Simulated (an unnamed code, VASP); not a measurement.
# Cross-check of AlTe (Al2Te2 bilayer, AB) between VASP and the unnamed code, part 2 of 2

One calculation is typed for both programs; each brings its own data sets. How far apart do they land? Of the first pair: The structure shown is the start of the unnamed-code relaxation below; VASP solves that cell, so the two are compared at the walk's first step.

VASP 6.6.1 and the unnamed code.

So far: Starting point; the unnamed code: relaxation, PBE with D4.

### 3. VASP: single point, PBE with D4, start cell, pair 1

Level of this step: PBE with D4; plane waves and PAW (Te, Al) (VASP).

The same cell, functional, mesh and smearing now go to VASP, with its own data sets.

Lines of VASP's logs that name or quote its potential files are left out.

INCAR reads:

```
SYSTEM = AlTe
PREC = Accurate
ENCUT = 400
EDIFF = 1E-06
NELM = 120
ISMEAR = -1
SIGMA = 0.05
LREAL = .FALSE.
ALGO = Normal
GGA = PE
IVDW = 13
NBANDS = 26
LORBIT = 11
LWAVE = .FALSE.
LCHARG = .FALSE.
ISIF = 2
LDIPOL = .TRUE.
IDIPOL = 3
DIPOL = 0.5 0.5 0.5
LVHAR = .TRUE.
LASPH = .TRUE.
GGA_COMPAT = .FALSE.
EFERMI = MIDGAP
NELMDL = -8
KPAR = 2
```

POSCAR reads:

```
AlTe
1.0
    4.0872000000      0.0000000000      0.0000000000
   -2.0436000000      3.5396190000      0.0000000000
    0.0000000000      0.0000000000     56.3936780000
Te Al
4 4
Direct
    0.3333333333      0.6666666667      0.3874547782
    0.3333333333      0.6666666667      0.4707414012
    0.6666666667      0.3333333333      0.5292585988
    0.6666666667      0.3333333333      0.6125452218
    0.0000000000      0.0000000000      0.4076417750
    0.0000000000      0.0000000000      0.4505543866
    0.3333333333      0.6666666667      0.5494455957
    0.3333333333      0.6666666667      0.5923582072
```

KPOINTS reads:

```
Automatic mesh
0
Gamma
12 12 1
0 0 0
```

PAW data sets: Te and Al (PBE family, release 64).

Command:

```bash
$ mpirun -np 2 vasp_std
```

Numbers of over 12 decimals in the logs are rounded to 6 here.

The log of the run:

```text
[banner, memory and clock lines left out]
running    2 mpi-ranks, on    1 nodes
 distrk:  each k-point on    1 cores,    2 groups
 distr:  one band on    1 cores,    1 groups

 POSCAR found type information on POSCAR TeAl
 POSCAR found :  2 types and       8 ions
 LDA part: xc-table for (Slater+PW92), standard interpolation
|                                                                             |
|           W    W    AA    RRRRR   N    N  II  N    N   GGGG   !!!           |
|           W    W   A  A   R    R  NN   N  II  NN   N  G    G  !!!           |
|           W    W  A    A  R    R  N N  N  II  N N  N  G       !!!           |
|           W WW W  AAAAAA  RRRRR   N  N N  II  N  N N  G  GGG   !            |
|           WW  WW  A    A  R   R   N   NN  II  N   NN  G    G                |
|           W    W  A    A  R    R  N    N  II  N    N   GGGG   !!!           |
|                                                                             |
|     One of the lattice vectors is very long (>50 A), but AMIN is rather     |
|     large. This can spoil convergence since charge sloshing might occur     |
|     along the long lattice vector. If problems with convergence are         |
|     observed, try to decrease AMIN to a smaller value (e.g. 0.01).          |
|     Note: This warning only applies if the self-consistency cycle is        |
|     used.                                                                   |
|                                                                             |

 POSCAR, INCAR and KPOINTS ok, starting setup
 FFT: planning ... GRIDC
 FFT: planning ... GRID_SOFT
 FFT: planning ... GRID
 WAVECAR not read
 entering main loop
       N       E                     dE             d eps       ncg     rms          rms(c)
DAV:   1     0.215888904330E+03    0.21589E+03   -0.87393E+03   988   0.750E+02
DAV:   2    -0.363302203125E+01   -0.21952E+03   -0.21036E+03  1506   0.148E+02
DAV:   3    -0.294642310445E+02   -0.25831E+02   -0.25634E+02  1230   0.554E+01
DAV:   4    -0.304511245455E+02   -0.98689E+00   -0.98417E+00  1426   0.135E+01
DAV:   5    -0.304871743042E+02   -0.36050E-01   -0.36033E-01  1412   0.279E+00
DAV:   6    -0.304885442472E+02   -0.13699E-02   -0.13698E-02  1536   0.495E-01
DAV:   7    -0.304885821148E+02   -0.37868E-04   -0.37866E-04  1492   0.800E-02
DAV:   8    -0.304885834635E+02   -0.13487E-05   -0.13486E-05  1344   0.133E-02    0.111E+01
DAV:   9    -0.301210348458E+02    0.36755E+00   -0.35290E-01  1052   0.239E+00    0.633E+00
DAV:  10    -0.299801025300E+02    0.14093E+00   -0.59379E-01  1210   0.295E+00    0.115E+00
DAV:  11    -0.299874261706E+02   -0.73236E-02   -0.61394E-02  1196   0.104E+00    0.583E-01
DAV:  12    -0.299865307786E+02    0.89539E-03   -0.36847E-03  1340   0.283E-01    0.238E-01
DAV:  13    -0.299863419373E+02    0.18884E-03   -0.30777E-03  1138   0.229E-01    0.577E-02
DAV:  14    -0.299864281118E+02   -0.86174E-04   -0.46004E-04  1352   0.872E-02    0.910E-02
[...]
DAV:  22    -0.299868125791E+02   -0.17944E-04   -0.65220E-07   898   0.327E-03    0.950E-03
DAV:  23    -0.299868274219E+02   -0.14843E-04   -0.50070E-07   810   0.265E-03    0.476E-03
DAV:  24    -0.299868316254E+02   -0.42035E-05   -0.77916E-08   650   0.129E-03    0.371E-03
DAV:  25    -0.299868455034E+02   -0.13878E-04   -0.27578E-07   788   0.165E-03    0.279E-03
DAV:  26    -0.299868502102E+02   -0.47069E-05   -0.11062E-07   810   0.993E-04    0.395E-03
DAV:  27    -0.299868526527E+02   -0.24424E-05   -0.26542E-08   628   0.725E-04    0.152E-03
DAV:  28    -0.299868540562E+02   -0.14036E-05   -0.27706E-08   602   0.623E-04    0.519E-04
DAV:  29    -0.299868542981E+02   -0.24189E-06   -0.42328E-09   542   0.352E-04
   1 F= -.32497082E+02 E0= -.32497072E+02  d E =-.194707E-04
```

From OUTCAR (step 3):

```text
ion  position               nearest neighbor table
   1  0.333  0.667  0.387-   5 2.62   5 2.62   5 2.62
   2  0.333  0.667  0.471-   6 2.62   6 2.62   6 2.62
   3  0.667  0.333  0.529-   7 2.62   7 2.62   7 2.62
   4  0.667  0.333  0.613-   8 2.62   8 2.62   8 2.62
   5  0.000  0.000  0.408-   6 2.42   1 2.62   1 2.62   1 2.62
   6  0.000  0.000  0.451-   5 2.42   2 2.62   2 2.62   2 2.62
   7  0.333  0.667  0.549-   8 2.42   3 2.62   3 2.62   3 2.62
   8  0.333  0.667  0.592-   7 2.42   4 2.62   4 2.62   4 2.62

  LATTYP: Found a hexagonal cell.
 ALAT       =     4.0872000000
 C/A-ratio  =    13.7976311411

 Subroutine GETGRP returns: Found  6 space group operations
 (whereof  6 operations were pure point group operations)

The static configuration has the point symmetry C_3v.

 Found     19 irreducible k-points:

   k-points           NKPTS =     19   k-points in BZ     NKDIM =     19   number of bands    NBANDS=     26

   dimension x,y,z NGX =    28 NGY =   28 NGZ =  378
   dimension x,y,z NGXF=    56 NGYF=   56 NGZF=  756

   ENCUT  =  400.0 eV  29.40 Ry    5.42 a.u.   6.67  6.67 91.96*2*pi/ulx,y,z

   NELECT =      36.0000    total number of electrons

 k-points in reciprocal lattice and weights: Automatic mesh
   0.00000000  0.00000000  0.00000000       0.007
   0.08333333  0.00000000  0.00000000       0.042
   0.16666667  0.00000000  0.00000000       0.042
   0.25000000  0.00000000  0.00000000       0.042
   0.33333333  0.00000000  0.00000000       0.042
   0.41666667  0.00000000  0.00000000       0.042
   0.50000000  0.00000000  0.00000000       0.021
   0.08333333  0.08333333  0.00000000       0.042
   0.16666667  0.08333333  0.00000000       0.083
[...]
0.33333333  0.25000000  0.00000000       0.083
   0.33333333  0.33333333  0.00000000       0.014

 dipolmoment           0.000000      0.000000     -0.001711 electrons x Angstroem

 average (electrostatic) potential at core
       1 -96.2313       2 -96.2595       3 -96.2923       4 -96.2542       5 -82.4721
       6 -82.4710       7 -82.5065       8 -82.4995

 E-fermi :  -1.3962

 k-point     1 :       0.0000    0.0000    0.0000
  band No.  band energies     occupation
    ...
     14      -3.2945      2.00000
     15      -3.2263      2.00000
     16      -3.2263      2.00000
     17      -2.7135      2.00000
     18      -1.8558      1.99980
     19      -0.1524      0.00000
     20      -0.0599      0.00000
     21       0.0993      0.00000
     22       0.1553      0.00000
     23       0.8506      0.00000
    ...

 k-point     2 :       0.0833    0.0000    0.0000
  band No.  band energies     occupation
    ...
     14      -3.5390      2.00000
     15      -3.4026      2.00000
     16      -3.3236      2.00000
     17      -2.5346      2.00000
     18      -1.8279      1.99964
     19       0.2524      0.00000
     20       0.3076      0.00000
     21       0.3847      0.00000
     22       0.4516      0.00000
     23       0.8364      0.00000
    ...

 k-point     3 :       0.1667    0.0000    0.0000
  band No.  band energies     occupation
    ...
     14      -3.8127      2.00000
     15      -3.6648      2.00000
     16      -3.5672      2.00000
     17      -2.4731      2.00000
     18      -1.9987      1.99999
     19      -0.0235      0.00000
     20       0.0631      0.00000
     21       0.6334      0.00000
     22       0.6690      0.00000
     23       1.3884      0.00000
    ...

  DFT-D4 for vdW energy calculation

  Edisp (eV):   -2.51023

  Total       3.44062     3.44062     9.19021     0.00000    -0.00000     0.00000
  in kB       6.75670     6.75670    18.04775     0.00000    -0.00000     0.00000
  external pressure =       10.52 kB  Pullay stress =        0.00 kB

  energy-cutoff  :      400.00
  volume of cell :      815.85
      direct lattice vectors                 reciprocal lattice vectors
     4.087200000  0.000000000  0.000000000     0.244666275  0.141258141  0.000000000
    -2.043600000  3.539619000  0.000000000     0.000000000  0.282516282  0.000000000
     0.000000000  0.000000000 56.393678000     0.000000000  0.000000000  0.017732484

 POSITION                                       TOTAL-FORCE (eV/Angst)
 -----------------------------------------------------------------------------------
     -0.00000      2.35975     21.85000        -0.000000     -0.000000     -0.903730
     -0.00000      2.35975     26.54684         0.000000     -0.000000      0.840710
      2.04360      1.17987     29.84684        -0.000000      0.000000     -0.852213
      2.04360      1.17987     34.54368        -0.000000     -0.000000      0.906303
      0.00000      0.00000     22.98842        -0.000000     -0.000000     -0.125627
      0.00000      0.00000     25.40842        -0.000000     -0.000000      0.137407
     -0.00000      2.35975     30.98526        -0.000000      0.000000     -0.126844
     -0.00000      2.35975     33.40526         0.000000     -0.000000      0.123994
 -----------------------------------------------------------------------------------
    total drift:                                0.000001     -0.000000      0.000290

  FREE ENERGIE OF THE ION-ELECTRON SYSTEM (eV)
  ---------------------------------------------------
  free  energy   TOTEN  =       -32.4970815803 eV

  energy  without entropy=      -32.4970621096  energy(sigma->0) =      -32.49707184

 vacuum level on the upper side and lower side of the slab         2.810         2.831

 total charge
# of ion       s       p       d       tot
------------------------------------------
    1        1.361   2.102   0.029   3.491
    2        1.363   2.098   0.031   3.493
    3        1.364   2.098   0.031   3.493
    4        1.361   2.102   0.029   3.491
    5        0.436   0.374   0.000   0.810
    6        0.436   0.375   0.000   0.811
    7        0.436   0.374   0.000   0.811
    8        0.436   0.374   0.000   0.810
--------------------------------------------------
tot          7.192   9.897   0.120  17.209

[... 3 further parts left out ...]
```

### 4. Comparison

Known differences besides the potentials themselves: the unnamed code cuts the interaction across the vacuum, VASP repeats the sheet with a dipole correction (LDIPOL); the data sets hold 76 valence electrons in the unnamed code (on its default PAW (the set named soft_2) files) and 36 in VASP; the cutoff is 420 eV in the unnamed code and 400 eV in VASP. Total energies have different zeros and are not compared.

Forces (eV/Å; atoms numbered as in POSCAR):

```csv
atom,"unnamed code x, y, z","VASP x, y, z"
Te1,"0.000, 0.000, -0.885","0.000, 0.000, -0.904"
Te2,"0.000, 0.000, 0.825","0.000, 0.000, 0.841"
Te3,"0.000, 0.000, -0.836","0.000, 0.000, -0.852"
Te4,"0.000, 0.000, 0.888","0.000, 0.000, 0.906"
Al5,"0.000, 0.000, -0.137","0.000, 0.000, -0.126"
Al6,"0.000, 0.000, 0.151","0.000, 0.000, 0.137"
Al7,"0.000, 0.000, -0.141","0.000, 0.000, -0.127"
Al8,"0.000, 0.000, 0.135","0.000, 0.000, 0.124"
```

The forces differ by 8.8 meV/Å r.m.s., which is 2.4 % of the r.m.s. force of 0.362 eV/Å (both taken over all components). Where the cell holds vacuum, a pressure given here is an average over it and none of the material.

### 5. The unnamed code: relaxation, PBE with D4

This run makes the geometry at which the two programs are then compared.

The structure compared here is the end of the unnamed-code relaxation.

This is the run of step 2 again, met here at its other cell.

### 6. VASP: single point, PBE with D4, relaxed cell, pair 2

The same cell, functional, mesh and smearing now go to VASP, with its own data sets.

INCAR is that of step 3.

POSCAR reads:

```
AlTe
1.0
    4.0598352654      0.0000000000      0.0000000000
   -2.0299176327      3.5159204750      0.0000000000
    0.0000000000      0.0000000000     56.3936775832
Te Al
4 4
Direct
    0.3333333333      0.6666666667      0.3792935400
    0.3333333333      0.6666666667      0.4701374866
    0.6666666667      0.3333333333      0.5298428501
    0.6666666667      0.3333333333      0.6207131149
    0.0000000000      0.0000000000      0.4021529166
    0.0000000000      0.0000000000      0.4473043375
    0.3333333333      0.6666666667      0.5527041255
    0.3333333333      0.6666666667      0.5978516288
```

KPOINTS is that of step 3.

Command:

```bash
$ mpirun -np 2 vasp_std
```

The log of the run:

```text
[banner, memory and clock lines left out]
running    2 mpi-ranks, on    1 nodes
[...]
LDA part: xc-table for (Slater+PW92), standard interpolation
 [... a notice as in an earlier step ...]

 POSCAR, INCAR and KPOINTS ok, starting setup
[...]
entering main loop
       N       E                     dE             d eps       ncg     rms          rms(c)
DAV:   1     0.205070368738E+03    0.20507E+03   -0.87202E+03   996   0.748E+02
DAV:   2    -0.654312317675E+01   -0.21161E+03   -0.20464E+03  1570   0.147E+02
DAV:   3    -0.298235078250E+02   -0.23280E+02   -0.23109E+02  1174   0.534E+01
DAV:   4    -0.307787412716E+02   -0.95523E+00   -0.95280E+00  1524   0.131E+01
[...]
DAV:  25    -0.304779190177E+02   -0.38432E-05   -0.28751E-08   730   0.486E-04    0.231E-04
DAV:  26    -0.304779212334E+02   -0.22157E-05   -0.20260E-08   728   0.357E-04    0.157E-04
DAV:  27    -0.304779221769E+02   -0.94353E-06   -0.49667E-09   662   0.246E-04
   1 F= -.32875753E+02 E0= -.32875753E+02  d E =-.262308E-06
```

Parts of OUTCAR (step 6):

```text
  Edisp (eV):   -2.39783

  Total       0.08896     0.08896     0.06958     0.00000     0.00000     0.00000
  in kB       0.17706     0.17706     0.13848     0.00000     0.00000     0.00000
  external pressure =        0.16 kB  Pullay stress =        0.00 kB

 POSITION                                       TOTAL-FORCE (eV/Angst)
 -----------------------------------------------------------------------------------
     -0.00000      2.34395     21.38976        -0.000000      0.000000     -0.017139
     -0.00000      2.34395     26.51278         0.000000     -0.000000      0.013112
      2.02992      1.17197     29.87979        -0.000000     -0.000000     -0.013629
      2.02992      1.17197     35.00430         0.000000     -0.000000      0.017208
      0.00000      0.00000     22.67888        -0.000000      0.000000      0.013001
      0.00000      0.00000     25.22514        -0.000000      0.000000     -0.015772
     -0.00000      2.34395     31.16902        -0.000000     -0.000000      0.016186
     -0.00000      2.34395     33.71505        -0.000000      0.000000     -0.012967
 -----------------------------------------------------------------------------------
    total drift:                                0.000000     -0.000000      0.000178

  FREE ENERGIE OF THE ION-ELECTRON SYSTEM (eV)
  ---------------------------------------------------
  free  energy   TOTEN  =       -32.8757530788 eV

  energy  without entropy=      -32.8757528165  energy(sigma->0) =      -32.87575295

[... 1 part as in an earlier step ...]

[... 2 further parts left out ...]
[key lines of the parts left out:]
E-fermi :  -1.4350
```

### 7. Side by side

What differs besides the data sets and the points named for the pairs above, as far as they apply: the data sets hold 76 valence electrons in the unnamed code (on its default PAW (the set named soft_2) files) and 36 in VASP. Total energies have different zeros and are not compared.

Both answers:

```
              quantity  unnamed  VASP  difference
gap on the k mesh (eV)   1.361  1.347      +0.014
```

The largest component of a force difference here is 19 meV/Å. A gap on the mesh is an upper bound, since the band edges may lie between its points. Where the cell holds vacuum, a pressure given here is an average over it and none of the material.

### 8. Summary of results

```json
{
  "r.m.s. force difference (single point, PBE with D4, start cell, pair 1)": "2.4 % of the r.m.s. force",
  "difference in gap on the k mesh (single point, PBE with D4, relaxed cell, pair 2)": "0.014 eV",
  "r.m.s. force difference (single point, PBE with D4, relaxed cell, pair 2)": "9.4 meV/Å"
}
```

What this shows: The r.m.s. force difference is 2.4 % of the r.m.s. force (single point, PBE with D4, start cell, pair 1), within the 3 % picked in this series as the mark of a large difference. The data sets hold unlike numbers of valence electrons (76 in the unnamed code and 36 in VASP), so part of the differences may come from the potentials. Such differences can come from data sets, numerical settings and the points named under the comparisons, not from the functional's error against experiment.

[Lines on the potential files, build, host, timing and source positions are cut from VASP's logs without a mark.]

[Logs are printed without paths, hosts, clocks, repeated set-up lines and the standing remarks that a program may print on its own settings, such as how far it seeks lower states.]

[Hosts, paths, dates, database ids (printed as entryN), source tags and the programs' standing remarks are cut or masked in the printed files.]

[VASP runs that did not converge can be left out without a line of their own.]
